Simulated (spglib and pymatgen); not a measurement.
Space group P6₃/mmc (No. 194); a = 5.9029 Å, b = 5.9029 Å, c = 4.7740 Å, α = 90.00°, β = 90.00°, γ = 120.00°

```csv
atom,site,symmetry,x,y,z
Ti,6h,mm2,0.1652,0.3304,0.2500
In,2d,-6m2,0.6667,0.3333,0.2500
```

Q: Decompose the zone-centre vibrations into irreducible representations and say which are IR or Raman active.

A: Point group 6/mmm, 8 atoms in the primitive cell, 24 modes. Γ = A1g + A2g + 2B1g + E1g + 3E2g + 2A2u + B1u + B2u + 3E1u + E2u. Acoustic: A2u + E1u. IR active: A2u + 2E1u. Raman active: A1g + E1g + 3E2g. Silent: A2g + 2B1g + B1u + B2u + E2u. (Labels as in phonopy's character tables, standard setting.)

The structure is the DFT-relaxed one (GGA, GGA+U or r2SCAN) of Materials Project entry mp-866046. Worked out with spglib and pymatgen to 0.01 Å.
